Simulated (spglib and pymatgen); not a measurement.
This cell was written in a non-standard basis with a shifted origin.

```xyz
20
Lattice="0.0000 4.2810 -11.0047 10.2639 4.2810 0.0000 0.0000 0.0000 -11.0047" Properties=species:S:1:pos:R:3 pbc="T T T"
Al     2.0497     2.1221   -13.2751
Al     6.3295     4.2626    -7.7727
Al     7.1816     6.4031   -16.2030
Al     7.7837     6.4031   -11.4744
Al     1.1976     4.2626   -10.7007
Al     2.6518     2.1221    -6.9990
Al     0.5955     4.2626   -16.9768
Al     5.7274     4.2626   -12.5014
Ba     4.1666     2.1221   -10.0597
Ba     4.2126     4.2626   -15.5621
Ba     9.3445     4.2626    -2.9113
Ba     9.2985     6.4031    -8.4137
Ge     6.5103     6.4031   -13.7128
Ge     7.0009     4.2626   -10.2630
Ge     0.1158     2.1221   -11.5435
Ge     5.2477     6.4031   -17.9346
Ge     3.1315     4.2626   -12.4323
Ge     8.2634     4.2626    -6.0412
Ge     1.8689     4.2626   -19.2151
Ge     1.3783     2.1221    -4.7606
```

**Question.** What is the symmetry of this crystal? Give space group, standard cell and sites.

**Answer.** Orthorhombic, point group mmm, Pearson symbol oP20; the primitive cell holds 20 atoms. Sites, in one of the equivalent choices of origin:

Space group Pnma (No. 62); a = 10.2639 Å, b = 4.2810 Å, c = 11.0047 Å, α = 90.00°, β = 90.00°, γ = 90.00°

| atom | site | symmetry | x | y | z |
|---|---|---|---|---|---|
| Ba | 4c | .m. | 0.2478 | 0.2500 | 0.1752 |
| Al | 4c | .m. | 0.0415 | 0.2500 | 0.8830 |
| Al | 4c | .m. | 0.1002 | 0.2500 | 0.4533 |
| Ge | 4c | .m. | 0.3531 | 0.2500 | 0.4596 |
| Ge | 4c | .m. | 0.0239 | 0.7500 | 0.3433 |

The structure is the DFT-relaxed one (GGA, GGA+U or r2SCAN) of Materials Project entry mp-570482. Worked out with spglib and pymatgen to 0.01 Å.
